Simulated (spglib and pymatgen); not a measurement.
```
CELL_PARAMETERS angstrom
      3.92434     0.00000     0.00000
      0.00000    11.74338     0.00000
     -3.82210     0.00000    11.73861
ATOMIC_POSITIONS crystal
  Mo 0.20309 0.61670 0.61670
  Mo 0.79691 0.38330 0.38330
  Mo 0.79691 0.11670 0.88330
  Mo 0.20309 0.88330 0.11670
  Br 0.31740 0.60686 0.82190
  Br 0.68260 0.39314 0.17810
  Br 0.68260 0.10686 0.67810
  Br 0.31740 0.89314 0.32190
  Br 0.89370 0.17825 0.39314
  Br 0.10630 0.82175 0.60686
  Br 0.10630 0.67825 0.10686
  Br 0.89370 0.32175 0.89314
  Br 0.10200 0.39473 0.60546
  Br 0.89800 0.60527 0.39454
  Br 0.89800 0.89473 0.89454
  Br 0.10200 0.10527 0.10546
  O  0.62960 0.61008 0.60993
  O  0.37040 0.38992 0.39007
  O  0.37040 0.11008 0.89007
  O  0.62960 0.88992 0.10993
```

Task: Give the reciprocal lattice vectors (with 2π) and the volume of the Brillouin zone.

Result: rows in 1/Å:
```
1.6011  0.0000  0.5213
0.0000  0.5350  0.0000
0.0000  0.0000  0.5353
```

Zone volume 0.4585 Å⁻³.

Task: Reduce the Γ-centred 6×2×2 Monkhorst–Pack mesh by symmetry and time reversal: how many points are left?

Result: 16 of 24.

The structure is the DFT-relaxed one (GGA, GGA+U or r2SCAN) of Materials Project entry mp-1221539. Worked out with spglib and pymatgen to 0.01 Å.
